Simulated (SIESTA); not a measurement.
**SIESTA run on Ti3B4 (P1, 7 atoms in the cell): self-consistent single point**

Computed with LDA PW92, numerical atomic orbitals DZP, PseudoDojo LDA standard norm-conserving potentials (rewritten from UPF to PSML) in SIESTA 5.4.2.

This input was run:

```
# files in the folder: Ti.psml B.psml (PseudoDojo LDA standard)
SystemName  Ti3B4
SystemLabel ti3b4

NumberOfAtoms                7
NumberOfSpecies              2
%block ChemicalSpeciesLabel
  1 22 Ti
  2 5 B
%endblock ChemicalSpeciesLabel
LatticeConstant              1.0 Ang
%block LatticeVectors
    -1.517645000    1.629910000    6.862650000
     1.517645000   -1.629910000    6.862650000
     1.517645000    1.629910000   -6.862650000
%endblock LatticeVectors
AtomicCoordinatesFormat      Ang
%block AtomicCoordinatesAndAtomicSpecies
     1.509566576   -0.010045135    2.550647988  1
     0.077219295    1.568418385    4.309998118  1
    -0.120995765   -0.008918868    0.149317539  1
     1.514165040    0.082999907    4.953755864  2
     0.029971971    1.695848009    1.727884880  2
    -0.045662903   -0.064756324    5.925912000  2
     0.071019715   -0.003725974    7.833111062  2
%endblock AtomicCoordinatesAndAtomicSpecies

XC.functional                LDA
XC.authors                   PW92
PAO.BasisSize                DZP
PAO.EnergyShift              0.01 Ry
MeshCutoff                   300 Ry
%block kgrid.MonkhorstPack
    5   0   0  0.0
    0   5   0  0.0
    0   0   7  0.0
%endblock kgrid.MonkhorstPack
OccupationFunction           FD
ElectronicTemperature        1160.45 K

MaxSCFIterations             150
SCF.Mixer.Method             Pulay
SCF.Mixer.Weight             0.1
SCF.Mixer.History            8
SCF.DM.Tolerance             1.0E-05
Diag.ParallelOverK           true
WriteForces                  true
Charge.Mulliken              end
```

Output, abridged:

```
reinit: Reading from file input.fdf

reinit: System Name: Ti3B4
reinit: System Label: ti3b4

coor:   Atomic-coordinates input format  =     Cartesian coordinates
coor:                                          (in Angstroms)

siesta: Atomic coordinates (Bohr) and species
siesta:      2.85267  -0.01898   4.82003  1        1
siesta:      0.14592   2.96388   8.14472  1        2
siesta:     -0.22865  -0.01685   0.28217  1        3
siesta:      2.86136   0.15685   9.36124  2        4
siesta:      0.05664   3.20469   3.26523  2        5
siesta:     -0.08629  -0.12237  11.19835  2        6
siesta:      0.13421  -0.00704  14.80243  2        7

siesta: System type = bulk

initatomlists: Number of atoms, orbitals, and projectors:      7   109    86

siesta: ******************** Simulation parameters ****************************
redata: Spin configuration                          = none
redata: Time-Reversal Symmetry                      = T
redata: Number of Atomic Species                    =        2
redata: Mesh Cutoff                                 =   300.0000 Ry
redata: Net charge of the system                    =     0.0000 |e|
redata: Min. number of SCF Iter                     =        0
redata: Max. number of SCF Iter                     =      150
redata: SCF convergence failure will abort job
redata: SCF mix quantity                            = Hamiltonian
redata: Mix DM or H after convergence               =   F
redata: Recompute H after scf cycle                 =   F
redata: Mix DM in first SCF step                    =   T
redata: No kicks to SCF
redata: DM Mixing Weight for Kicks                  =     0.5000
redata: Require Harris convergence for SCF          =   F
redata: Harris energy tolerance for SCF             =     0.000100 eV
redata: Require DM convergence for SCF              =   T
redata: DM tolerance for SCF                        =     0.000010
   [... lines left out ...]
diag: Parallel distribution                         =     1 x     1
diag: Used triangular part                          = Lower
diag: Absolute tolerance                            =  0.100E-15
diag: Orthogonalization factor                      =  0.100E-05
diag: Memory factor                                 =  1.0000

superc: Internal auxiliary supercell:     7 x     7 x     9  =     441
superc: Number of atoms, orbitals, and projectors:   3087  48069  37926

                        Single-point calculation

superc: Internal auxiliary supercell:     7 x     7 x     9  =     441
superc: Number of atoms, orbitals, and projectors:   3087  48069  37926

outcell: Unit cell vectors (Ang):
       -1.517645    1.629910    6.862650
        1.517645   -1.629910    6.862650
        1.517645    1.629910   -6.862650

outcell: Cell vector modules (Ang)   :    7.214972    7.214972    7.214972
outcell: Cell angles (23,13,12) (deg):    155.7147    153.8876     35.9587
outcell: Cell volume (Ang**3)        :     67.9025
new_DM -- step:     1
Initializing Density Matrix...

Attempting to read DM from file... Failed...
DM filled with atomic data:

InitMesh: MESH = 64 x 60 x 50 = 192000
InitMesh: Mesh cutoff (required, used) =   300.000   306.556 Ry

stepf: Fermi-Dirac step function
        iscf     Eharris(eV)        E_KS(eV)     FreeEng(eV)     dDmax    Ef(eV) dHmax(eV)
   scf:    1    -5077.634000    -5154.098115    -5154.187330  1.628785 -6.084270 12.210788
   scf:    2    -5170.175925    -5162.851502    -5162.933755  0.084558 -6.466216  9.916789
   scf:    3    -5173.399820    -5169.867266    -5169.954025  0.128540 -7.060389  2.682886
   scf:    4    -5170.326213    -5170.247366    -5170.334919  0.038404 -7.263138  0.744182
   scf:    5    -5170.049559    -5170.230083    -5170.318921  0.036284 -7.235875  1.853028
   scf:    6    -5170.323516    -5170.325101    -5170.417837  0.019875 -7.301457  0.198838
   [... 4 lines left out ...]
   scf:   11    -5170.330509    -5170.330493    -5170.424311  0.000760 -7.320306  0.031911
   scf:   12    -5170.330608    -5170.330572    -5170.424361  0.000376 -7.322179  0.001883
   scf:   13    -5170.330566    -5170.330569    -5170.424361  0.000033 -7.322258  0.001012
   scf:   14    -5170.330577    -5170.330573    -5170.424362  0.000115 -7.322457  0.000272
   scf:   15    -5170.330574    -5170.330573    -5170.424362  0.000006 -7.322465  0.000225
SCF Convergence by DM+H criterion
max |DM_out - DM_in|         :     0.0000057200
max |H_out - H_in|      (eV) :     0.0002246644
SCF cycle converged after 15 iterations

Using DM_out to compute the final energy and forces

siesta: E_KS(eV) =            -5170.3306

siesta: E_KS - E_eggbox =     -5170.3306

siesta: Atomic forces (eV/Ang):
     1    0.278773    0.262130    0.192325
     2   -1.235892    1.171544    0.171576
     3    1.800797    0.246395   -2.648136
     4    0.128367   -1.249858    1.246821
     5    0.321877   -0.799259    2.223971
     6    0.590742    0.487988    0.745030
     7   -1.883043   -0.121489   -1.933873
   Tot    0.001621   -0.002548   -0.002285
   Max    2.648136
   Res    1.208961    sqrt( Sum f_i^2 / 3N )
   Max    2.648136    constrained

Stress tensor Voigt[x,y,z,yz,xz,xy] (kbar):       55.53       74.26       67.86       13.66       -2.39        7.44
(Free)E + p*V (eV/cell)    -5173.2164
Target enthalpy (eV/cell)    -5170.4244

siesta: Program's energy decomposition (eV):
siesta: Ebs     =     -1362.479780
siesta: Eions   =      7828.109874
siesta: Ena     =      1266.141145
siesta: Ekin    =      2145.836266
siesta: Enl     =        30.089851
siesta: Eso     =         0.000000
siesta: Edftu   =         0.000000
siesta: DEna    =        57.178747
siesta: DUscf   =         2.545000
siesta: DUext   =         0.000000
siesta: Ex      =      -756.800126
siesta: Ec      =       -87.211581
siesta: Exc     =      -844.011708
siesta: Eharris =     -5170.330574
siesta: Etot    =     -5170.330573
siesta: FreeEng =     -5170.424362

siesta: Atomic forces (eV/Ang):
siesta:      1    0.278773    0.262130    0.192325
siesta:      2   -1.235892    1.171544    0.171576
siesta:      3    1.800797    0.246395   -2.648136
siesta:      4    0.128367   -1.249858    1.246821
siesta:      5    0.321877   -0.799259    2.223971
siesta:      6    0.590742    0.487988    0.745030
siesta:      7   -1.883043   -0.121489   -1.933873
siesta: ----------------------------------------
siesta:    Tot    0.001621   -0.002548   -0.002285

siesta: Stress tensor (static) (eV/Ang**3):
   [... lines left out ...]
siesta: Cell volume =         67.902484 Ang**3
siesta:         -65.87948524        -70.78084684  kBar
   [... lines left out ...]
   2 11.675   1.846   0.078   0.231   1.909   1.943   1.935   0.396   0.377
              0.364   0.606   0.639   0.523   0.484   0.489  -0.020  -0.030

             -0.043  -0.021  -0.034
   3 11.480   1.841  -0.303   0.349   1.899   1.939   1.933   0.343   0.361
              0.423   0.573   0.571   0.588   0.610   0.539  -0.036  -0.025

             -0.054  -0.042  -0.028

Species: B
Atom  Qatom  Qorb
               2s      2s      2py     2pz     2px     2py     2pz     2px
               3Pdxy   3Pdyz   3Pdz2   3Pdxz   3Pdx2-y2
   4  3.424   0.517   0.373   0.576   0.489   0.329   0.228   0.281   0.408
              0.044   0.043   0.037   0.056   0.044
   5  3.372   0.331   0.461   0.478   0.488   0.298   0.338   0.308   0.436
              0.053   0.045   0.042   0.053   0.041
   6  3.183   0.333   0.446   0.506   0.165   0.362   0.290   0.465   0.361
              0.050   0.045   0.063   0.056   0.041
   7  3.176   0.172   0.536   0.386   0.205   0.196   0.421   0.456   0.524
              0.057   0.053   0.067   0.058   0.045

mulliken: Qtot =       48.000

Mulliken Atomic Populations:
Atom #   charge [q] valence [e]  Species
     1     0.310380   11.689620  Ti
     2     0.325288   11.674712  Ti
     3     0.519603   11.480397  Ti
     4    -0.424449    3.424449  B
     5    -0.371565    3.371565  B
     6    -0.182765    3.182765  B
     7    -0.176493    3.176493  B
 Total    -0.000000
```

The run converged in 15 iterations.

The starting cell comes from a database of computed structures (which also holds hypothetical and non-ambient phases and stackings), without a prior relaxation at this level. Its atoms were displaced at random from the sites of space group no. 71. Spin polarisation is off. Values carry the incompleteness of an atom-centred basis. With a pressure of about -7 GPa the cell is away from its equilibrium volume at this level. Forces in this geometry exceed 1 eV/Å.

Cost on one core of a shared machine: roughly 3 min.
